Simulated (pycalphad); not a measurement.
CALPHAD calculation (pycalphad, COST 507 light-alloy database (1999)), 1 atm. These are 1990s assessments: newer ones move some temperatures and phases. Amounts are mole fractions of atoms.

Problem. Give the equilibrium state of Al-12.26Fe-3.278Mn (wt.%) at 697 °C.

Solution. 
```
T = 970.00 K, P = 101325 Pa, N = 1 mol of atoms
G = -48445 J/mol, H = 17356 J/mol, S = 67.84 J/(mol K)  (SER reference)
chemical potentials (J/mol): Al -40644, Fe -139787, Mn -121550
phase             fraction      x(Al)      x(Fe)      x(Mn)
LIQUID              0.6966     0.9823     0.0100     0.0077
AL13FE4             0.2769     0.7624     0.2013     0.0363
AL6MN               0.0265     0.8571     0.0638     0.0791
```

Problem. Give the equilibrium state of Al-12.26Fe-3.278Mn (wt.%) at 937 °C.

Solution. 
```
T = 1210.00 K, P = 101325 Pa, N = 1 mol of atoms
G = -66150 J/mol, H = 30863 J/mol, S = 80.18 J/(mol K)  (SER reference)
chemical potentials (J/mol): Al -59935, Fe -137282, Mn -130462
phase             fraction      x(Al)      x(Fe)      x(Mn)
LIQUID              0.9668     0.9236     0.0588     0.0176
AL13FE4             0.0332     0.7592     0.2273     0.0135
```

Database names, with the compositions (at.%) that they take in these runs: AL13FE4: Al 76 Fe 20-23 Mn 1-4; AL6MN: Al 86 Fe 6-10 Mn 4-8.
